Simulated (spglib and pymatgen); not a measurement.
CsCoO2: a form to analyse

```
CELL_PARAMETERS angstrom
      3.02702    -6.15391     0.00000
      3.02702     6.15391     0.00000
     -0.13376     0.00000     8.20558
ATOMIC_POSITIONS crystal
  Cs 0.83903 0.66683 0.56688
  Cs 0.16097 0.33317 0.43312
  Cs 0.33317 0.16097 0.93312
  Cs 0.66683 0.83903 0.06688
  Co 0.54447 0.95615 0.63931
  Co 0.45553 0.04385 0.36069
  Co 0.04385 0.45553 0.86069
  Co 0.95615 0.54447 0.13931
  O  0.89137 0.59493 0.92495
  O  0.10863 0.40507 0.07505
  O  0.40507 0.10863 0.57505
  O  0.59493 0.89137 0.42495
  O  0.83955 0.16045 0.75000
  O  0.16045 0.83955 0.25000
  O  0.33038 0.66962 0.75000
  O  0.66962 0.33038 0.25000
```

### Question
Give it as an XYZ file.

### Answer

```xyz
16
Lattice="3.0270 -6.1539 0.0000 3.0270 6.1539 0.0000 -0.1338 0.0000 8.2056" Properties=species:S:1:pos:R:3 pbc="T T T"
Cs     4.4824    -1.0597     4.6516
Cs     1.4378     1.0597     3.5540
Cs     1.3710    -1.0597     7.6568
Cs     4.5493     1.0597     0.5488
Co     4.4569     2.5334     5.2459
Co     1.4634    -2.5334     2.9597
Co     1.3965     2.5334     7.0625
Co     4.5238    -2.5334     1.1431
O      4.3753    -1.8243     7.5898
O      1.5449     1.8243     0.6158
O      1.4781    -1.8243     4.7186
O      4.4422     1.8243     3.4870
O      2.9267    -4.1791     6.1542
O      2.9936     4.1791     2.0514
O      2.9267     2.0877     6.1542
O      2.9936    -2.0877     2.0514
```

Coordinates from mp-1189563 of the Materials Project (computed, not measured). Worked out with spglib and pymatgen to 0.01 Å.
